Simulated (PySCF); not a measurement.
Gas-phase reaction: 5 SiH2F = SiF3 + 2 HF + 4 SiH2

Computed with PySCF and rigid-rotor harmonic-oscillator thermochemistry at 1 bar. † marks an energy on the PBE0/def2-TZVP geometry and frequencies; other levels use their own. CCSD(T) freezes the core. 6-31G* has spherical d functions here. Open shells (unrestricted): SiH2F (multiplicity 2), SiF3 (multiplicity 2); the rest are closed-shell singlets. B3LYP is the form with VWN-RPA correlation. SiH2F: computed as isolated molecules; such fragments, hydroxides, amides, oligomers or adducts are transient or little studied in the gas. CCSD(T) isn't extrapolated to the basis-set limit; its ΔH°(298 K) is 403.1 kJ in def2-SVP and 423.9 kJ in def2-TZVPP. The harmonic model lacks anharmonicity and excited electronic states, which grow with temperature; levels with a mode under 35 cm⁻¹ are left out.

| level | ΔE electronic, kJ | ΔH°(298 K), kJ | ΔS°(298 K), J/K | ΔG°(1800 K), kJ |
|---|---|---|---|---|
| B3LYP/def2-TZVP† | 495 | 477 | 211 | 92 |
| BLYP/def2-TZVP† | 473 | 455 | 211 | 70 |
| CCSD(T)/def2-SVP† | 421 | 403 | 211 | 18 |
| HF/6-31G* | 603 | 579 | 212 | 184 |
| PBE/def2-SVP | 521 | 503 | 211 | 119 |
| PBE/def2-TZVP† | 517 | 499 | 211 | 114 |
| PBE0/def2-QZVP† | 531 | 513 | 211 | 128 |
| PBE0/def2-SVP† | 520 | 502 | 211 | 117 |
| PBE0/def2-TZVP | 537 | 519 | 211 | 134 |
| ωB97X-V/def2-TZVP† | 514 | 496 | 211 | 111 |
ΔH° is lowest at CCSD(T)/def2-SVP† and highest at HF/6-31G*. No reference value is set beside these.
